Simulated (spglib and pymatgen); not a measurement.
Space group C2/m (No. 12); a = 10.547 Å, b = 3.923 Å, c = 6.723 Å, α = γ = 90.00°, β = 129.42°

```csv
atom,site,symmetry,x,y,z
Dy,4i,m,0.0590,0.0000,0.7936
Fe,4i,m,0.2989,0.0000,0.4045
Si,4i,m,0.1621,0.5000,0.2169
C,2d,2/m,0.0000,0.5000,0.5000
```

Task: Which lines does a powder of this crystal give with Cu Kα radiation (λ = 1.54184 Å)?

Result: Simulated powder pattern, Cu Kα, λ = 1.54184 Å (kinematic, ideal powder, no thermal factors, no anomalous dispersion; the 30 strongest lines at most, above 1 %, up to 2θ = 90°):

| 2θ (°) | I/Imax (%) | hkl |
|---|---|---|
| 21.82 | 15 | (200) |
| 25.20 | 67 | (110) |
| 26.52 | 32 | (-2 0 2) |
| 34.40 | 28 | (111) |
| 34.46 | 73 | (-3 1 1) |
| 34.54 | 23 | (002) |
| 34.65 | 20 | (-4 0 2) |
| 35.62 | 31 | (201) |
| 35.69 | 32 | (-4 0 1) |
| 36.88 | 100 | (-1 1 2) |
| 36.93 | 29 | (-3 1 2) |
| 40.40 | 32 | (310) |
| 41.84 | 24 | (-4 0 3) |
| 46.29 | 35 | (020) |
| 52.15 | 11 | (-5 1 3) |
| 52.38 | 18 | (311) |
| 52.46 | 8.6 | (-5 1 1)+(202) |
| 54.14 | 9.9 | (-2 2 2) |
| 58.31 | 11 | (-6 0 1) |
| 59.02 | 10 | (022) |
| 59.09 | 8.7 | (-4 2 2) |
| 59.43 | 8.8 | (-2 0 4) |
| 59.74 | 14 | (221) |
| 59.79 | 14 | (-4 2 1) |
| 61.02 | 14 | (-3 1 4) |
| 64.15 | 13 | (-4 2 3) |
| 66.35 | 17 | (113) |
| 66.55 | 19 | (-7 1 3) |
| 77.50 | 9.0 | (-6 2 1) |
| 79.52 | 10 | (-1 3 2) |

Coordinates from mp-11705 of the Materials Project (computed, not measured). Analysis: spglib and pymatgen, 0.01 Å.
